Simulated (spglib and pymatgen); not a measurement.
Space group Pnma (No. 62); a = 10.9606 Å, b = 9.3233 Å, c = 4.9263 Å, α = β = γ = 90.00°

```csv
atom,site,symmetry,x,y,z
Mn,4c,.m.,0.4119,0.2500,0.4935
Mn,8d,1,0.1375,0.0701,0.5145
Si,4c,.m.,0.2212,0.2500,0.0786
O,4c,.m.,0.2230,0.2500,0.7466
O,4c,.m.,0.0828,0.2500,0.2154
O,8d,1,0.2906,0.1101,0.2210
F,8d,1,0.0322,0.5828,0.2684
```

Q: Expand the sites to the full conventional cell.

A: 40 atoms, in fractional coordinates:

```csv
atom,x,y,z
Mn,0.0881,0.7500,0.9935
Mn,0.4119,0.2500,0.4935
Mn,0.5881,0.7500,0.5065
Mn,0.9119,0.2500,0.0065
Mn,0.1375,0.0701,0.5145
Mn,0.1375,0.4299,0.5145
Mn,0.3625,0.5701,0.0145
Mn,0.3625,0.9299,0.0145
Mn,0.6375,0.0701,0.9855
Mn,0.6375,0.4299,0.9855
Mn,0.8625,0.5701,0.4855
Mn,0.8625,0.9299,0.4855
Si,0.2212,0.2500,0.0786
Si,0.2788,0.7500,0.5786
Si,0.7212,0.2500,0.4214
Si,0.7788,0.7500,0.9214
O,0.2230,0.2500,0.7466
O,0.2770,0.7500,0.2466
O,0.7230,0.2500,0.7534
O,0.7770,0.7500,0.2534
O,0.0828,0.2500,0.2154
O,0.4172,0.7500,0.7154
O,0.5828,0.2500,0.2846
O,0.9172,0.7500,0.7846
O,0.2094,0.6101,0.7210
O,0.2094,0.8899,0.7210
O,0.2906,0.1101,0.2210
O,0.2906,0.3899,0.2210
O,0.7094,0.6101,0.7790
O,0.7094,0.8899,0.7790
O,0.7906,0.1101,0.2790
O,0.7906,0.3899,0.2790
F,0.0322,0.5828,0.2684
F,0.0322,0.9172,0.2684
F,0.4678,0.0828,0.7684
F,0.4678,0.4172,0.7684
F,0.5322,0.5828,0.2316
F,0.5322,0.9172,0.2316
F,0.9678,0.0828,0.7316
F,0.9678,0.4172,0.7316
```

The structure is the DFT-relaxed one (GGA, GGA+U or r2SCAN) of Materials Project entry mp-554429. Analysis: spglib and pymatgen, 0.01 Å.
